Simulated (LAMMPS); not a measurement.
Size series of Pt (fcc), shape sphere: energies at 0 K of the shapes as cut and relaxed, without annealing.

Level of theory: classical MD, pair style eam, the elements' _u3.eam files (universal-3 set of Foiles, Baskes and Daw) (LAMMPS).

```
atoms  energy above bulk
-----  -----------------
321        0.471 eV/atom
959        0.321 eV/atom
2243       0.242 eV/atom
```
